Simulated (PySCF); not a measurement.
Gas-phase reaction: 2 Ge(CH₃)₄ → 2 GeH₂ + C₄H₈ (isobutene) + 2 C₂H₆

Method: PySCF energies plus ideal-gas RRHO corrections (1 bar). † marks an energy on the PBE0/def2-TZVP geometry and frequencies; other levels use their own. MP2 freezes the core. 6-31G* has spherical d functions here. All species are closed-shell singlets. Ge: all electrons, no relativistic terms. GeH₂: computed as isolated molecules; such fragments, hydroxides, amides, oligomers or adducts are transient or little studied in the gas. MP2 isn't extrapolated to the basis-set limit; its ΔH°(298 K) is 537.7 kJ in def2-SVP and 639.9 kJ in def2-TZVPP. The harmonic model lacks anharmonicity and excited electronic states, which grow with temperature; levels with a mode under 35 cm⁻¹ are left out. Internal rotation in Ge(CH₃)₄, C₄H₈ (isobutene), C₂H₆ is treated as a harmonic vibration of one conformer, which makes the entropy rough.

```csv
level,"ΔE electronic, kJ","ΔH°(298 K), kJ","ΔS°(298 K), J/K","ΔG°(1800 K), kJ"
BLYP/def2-TZVP†,443,411,430,-276
HF/6-31G*,433,401,440,-305
MP2/def2-SVP†,569,538,430,-149
PBE/def2-SVP,522,490,426,-190
PBE/def2-TZVP†,542,510,430,-177
r2SCAN/def2-TZVP†,602,571,430,-116
LDA/def2-TZVP†,644,612,430,-75
ωB97M-V/def2-TZVP†,567,535,430,-152
ωB97X-V/def2-TZVP†,593,561,430,-126
```
ΔH° is lowest at HF/6-31G* and highest at LDA/def2-TZVP†. No reference value is set beside these.
